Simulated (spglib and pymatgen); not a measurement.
## YGa3 structure problem

```
CELL_PARAMETERS angstrom
      6.28501     0.00000     0.00000
     -3.14250     5.44298     0.00000
      0.00000     0.00000     4.48438
ATOMIC_POSITIONS crystal
  Y  0.33333 0.66667 0.75000
  Y  0.66667 0.33333 0.25000
  Ga 0.14452 0.28905 0.25000
  Ga 0.85548 0.71095 0.75000
  Ga 0.85548 0.14452 0.75000
  Ga 0.14452 0.85548 0.25000
  Ga 0.71095 0.85548 0.25000
  Ga 0.28905 0.14452 0.75000
```

Give the reciprocal lattice vectors (with 2π) and the volume of the Brillouin zone.

rows in 1/Å:
```
0.9997  0.5772  0.0000
0.0000  1.1544  0.0000
0.0000  0.0000  1.4011
```

Zone volume 1.617 Å⁻³.

How many irreducible k-points remain of a Γ-centred 12×12×10 mesh, with time reversal?

114 of 1440.

Structure: Materials Project mp-865598, relaxed with DFT. By spglib and pymatgen, symprec 0.01 Å.
